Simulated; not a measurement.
Species: sum formula WOCl$_{2}$, charge 0, multiplicity 3. The spin state was set by rule; other spins were not relaxed. SMILES: [O]=[W]([Cl])[Cl]
Geometry from a B3LYP-D3(BJ)/def2-TZVP optimisation:
```
W
O 1 1.6881
Cl 1 2.2896 2 119.28
Cl 1 2.2896 2 119.28 3 -180.00
```
Charge 0, spin multiplicity 3.

**Question.** Give the harmonic wavenumbers at B3LYP-D3(BJ)/def2-TZVP (finite differences of forces, unscaled).

**Answer.** 99, 103, 182, 385, 400, 1041 cm⁻¹. Zero-point energy 3.2 kcal/mol.

**Question.** From these and the geometry, give the ideal-gas thermochemistry at 298.15 K and 1 atm (rigid rotor, harmonic oscillator).

**Answer.** Point group C2v, rotational symmetry number 2. Rotational constants 4.064, 1.787, 1.241 GHz. S(trans) 42.69, S(rot) 26.59, S(vib) 11.23, S(elec, spin only) 2.18, S 82.7 cal/(mol K). H(298) - H(0) 4.08 kcal/mol; G - E(el) -17.4 kcal/mol.
